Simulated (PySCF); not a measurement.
Gas-phase reaction: 6 SiHF₂ ⇌ 3 SiH₂F₂ + 2 SiF₃ + Si

Computed with PySCF and rigid-rotor harmonic-oscillator thermochemistry at 1 bar. † marks an energy on the PBE0/def2-TZVP geometry and frequencies; other levels use their own. Open shells (unrestricted): SiHF₂ (multiplicity 2), SiF₃ (multiplicity 2), Si (multiplicity 3); the rest are closed-shell singlets. Spin-orbit splitting is ignored; it lowers the true energy and changes the entropy of Si. B3LYP is the form with VWN-RPA correlation. SiHF₂: computed as isolated molecules; such fragments, hydroxides, amides, oligomers or adducts are transient or little studied in the gas.

B3LYP/def2-TZVP† gives ΔH°(298 K) = -286 kJ.

Problem. What do PBE0/def2-TZVP, BLYP/def2-TZVP†, HF/def2-TZVP† give?

Solution. PBE0/def2-TZVP: -277 kJ; BLYP/def2-TZVP†: -261 kJ; HF/def2-TZVP†: -288 kJ. For scale, ΔH°(298 K) is -286 kJ at this level, -332 kJ at ωB97M-V/def2-TZVP†, and runs from -360 to -250 kJ over the 20 levels computed.
